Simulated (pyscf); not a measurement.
This saddle point was located with ωB97X-D3(BJ)/def2-SVP in PySCF.

```xyz
15

Ge     0.9426     0.6057    -0.4248
O     -0.3353    -0.5101    -0.0444
C     -2.2107     0.1886    -0.1117
C     -2.3795     0.0087     1.2725
O      1.8394     0.9352     1.0554
O      0.2907     2.1401    -1.0332
O      1.9797     0.0547    -1.7484
H     -2.5425    -0.5682    -0.8272
H     -1.9326     1.1600    -0.5337
H     -1.1182    -0.3875     1.0289
H     -2.9610    -0.8484     1.6262
H     -2.3485     0.8899     1.9213
H      2.4523     1.6722     0.9483
H      0.4887     2.2502    -1.9714
H      2.1184    -0.8995    -1.7271
```

Surface: singlet, charge 0. Lowest wavenumbers (cm⁻¹): 1935i, 34, 75, 131, 137.

Problem. Which two sides does it connect, and which bonds change?

Solution. H₃C–CH₂–O–Ge(OH)(OH)–OH ⇌ HO–Ge(OH)(OH)–OH + H₂C=CH₂, an elimination read from left to right: C–O, C–H broken and H–O formed. At ωB97M-D3(BJ)/def2-TZVP it lies +66.5 kcal/mol from the left side and +50.3 kcal/mol from the right (each side as separated species at their lowest minima found). On the product side the descent ends in a complex, 5.2 kcal/mol under the separated species and 55.2 kcal/mol under the saddle at ωB97X-D3(BJ)/def2-TZVP. At ωB97X-D3(BJ)/def2-TZVP the barrier from the zero used here is 69.7 kcal/mol. One saddle was located; it need not be the lowest between these sides. Elements up to Kr have no core potential and no relativistic terms here.
